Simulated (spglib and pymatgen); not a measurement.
## Dy2Te4O11 in C2/c

Space group C2/c (No. 15); a = 12.3645 Å, b = 5.1130 Å, c = 16.0728 Å, α = 90.00°, β = 105.75°, γ = 90.00°

```csv
atom,site,symmetry,x,y,z
Dy,8f,1,0.1187,0.2513,0.0365
Te,8f,1,0.3782,0.2205,0.3009
Te,8f,1,0.1279,0.2814,0.3735
O,8f,1,0.1472,0.0563,0.1673
O,8f,1,0.0241,0.5820,0.0960
O,8f,1,0.2528,0.0640,0.3729
O,8f,1,0.0704,0.1095,0.4550
O,8f,1,0.2921,0.0439,0.0535
O,4e,2,0.0000,0.1498,0.7500
```

Task: How many optical modes are there at Γ, of which symmetry, and which show in IR and Raman spectra?

Result: Point group 2/m, 34 atoms in the primitive cell, 102 modes. Γ = 25Ag + 26Bg + 25Au + 26Bu. Acoustic: Au + 2Bu. IR active: 24Au + 24Bu. Raman active: 25Ag + 26Bg. Silent: none. (Labels as in phonopy's character tables, standard setting.)

Task: Which tensor components does the point group allow?

Result: 
```
Quantity                                                                                                     Value
------------------------  ----------------------------------------------------------------------------------------
Point group                                                                                                    2/m
Centre of inversion                                                                                            yes
Chiral (Sohncke) group                                                                                          no
Spontaneous polarisation                                                                                 forbidden
Dielectric tensor                                                       4 independent; non-zero ε11, ε22, ε33, ε13
Piezoelectric tensor                                                                                      all zero
Elastic tensor            13 independent; non-zero C11, C12, C13, C15, C22, C23, C25, C33, C35, C44, C46, C55, C66
```

(Cartesian frame: b along y, a along x; Voigt indices.)

The structure is the DFT-relaxed one (GGA, GGA+U or r2SCAN) of Materials Project entry mp-510342. (spglib and pymatgen; tolerance 0.01 Å.)
